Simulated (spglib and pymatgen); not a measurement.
## RbBa$_{4}$Sb$_{3}$O in I4/mcm

```cif
data_Ba16O4Rb4Sb12
_chemical_formula_sum 'Rb4 Ba16 Sb12 O4'
_space_group_name_H-M_alt 'I4/mcm'
_space_group_IT_number 140
_space_group_name_Hall '-I 4 2c'
_cell_length_a 9.06914
_cell_length_b 9.06914
_cell_length_c 16.77140
_cell_angle_alpha 90.000
_cell_angle_beta 90.000
_cell_angle_gamma 90.000
loop_
_atom_site_label
_atom_site_type_symbol
_atom_site_symmetry_multiplicity
_atom_site_Wyckoff_symbol
_atom_site_fract_x
_atom_site_fract_y
_atom_site_fract_z
_atom_site_occupancy
Rb1 Rb 4 c 0.00000 0.00000 0.00000 1
Ba1 Ba 16 l 0.15685 0.34315 0.15438 1
Sb1 Sb 8 h 0.38639 0.11361 0.00000 1
Sb2 Sb 4 a 0.00000 0.00000 0.25000 1
O1 O 4 b 0.00000 0.50000 0.25000 1
```

**Question.** Do the factor-group analysis of the Γ-point phonons.

**Answer.** Point group 4/mmm, 18 atoms in the primitive cell, 54 modes. Γ = 3A1g + 3A2g + 2B1g + 4B2g + 6Eg + 2A1u + 6A2u + 3B1u + B2u + 9Eu. Acoustic: A2u + Eu. IR active: 5A2u + 8Eu. Raman active: 3A1g + 2B1g + 4B2g + 6Eg. Silent: 3A2g + 2A1u + 3B1u + B2u. (Labels as in phonopy's character tables, standard setting.)

Structure: Materials Project mp-559270, relaxed with DFT. By spglib and pymatgen, symprec 0.01 Å.
